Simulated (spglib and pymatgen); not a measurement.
**Ba$_{3}$BiIrRuO$_{9}$: one structure**

Ba₃BiIrRuO₉: monoclinic, a = 6.0306 Å, b = 10.3992 Å, c = 14.9524 Å, α = 90.00°, β = 92.57°, γ = 90.00°.

Task: Give the spacings of the planes (001) and (0 -1 3) and the angle between them.

Result: d(001) = 14.937 Å, d(0 -1 3) = 4.491 Å, angle between normals 25.6°; both lie in the zone [100].

Task: Compute d for (-1 -1 2) and (1 -1 3) and their interplanar angle.

Result: d(-1 -1 2) = 4.355 Å, d(1 -1 3) = 3.533 Å, angle between normals 82.9°; both lie in the zone [-1 5 2].

Task: Give the spacings of the planes (3 1 -2) and (-2 0 3) and the angle between them.

Result: d(3 1 -2) = 1.927 Å, d(-2 0 3) = 2.630 Å, angle between normals 160.3°; both lie in the zone [3 -5 2].

Coordinates from mp-1228361 of the Materials Project (computed, not measured). Worked out with spglib and pymatgen to 0.01 Å.
